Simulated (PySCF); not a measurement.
Level of theory: ωB97X-D3(BJ)/def2-TZVP // B3LYP-D3(BJ)/def2-TZVP in PySCF. Isolated molecules, 0 K electronic values unless said otherwise. One relaxed conformer stands for a flexible species; it need not be the lowest. Excitations are Tamm–Dancoff values on a coarser integration grid. The basis has no diffuse functions, so Rydberg states are missing or too high.

Reference species (SMILES): `C(B)NB` (neutral, multiplicity 1).

```json
{
  "T1 excitation (TDA)": "5.13 eV",
  "S1 oscillator strength": "0.007",
  "S1 excitation (TDA)": "5.54 eV",
  "HOMO": "-10.24 eV"
}
```

Changed species: `BB(C)N`.

Question: Predict the effect on the T1 excitation (TDA), S1 oscillator strength, S1 excitation (TDA) and HOMO.

Answer: the T1 excitation (TDA) drops by 1.16 eV, to 3.97 eV; the S1 oscillator strength is nearly the same; the S1 excitation (TDA) falls by 0.89 eV, to 4.65 eV; the HOMO increases by 0.05 eV, to -10.19 eV.
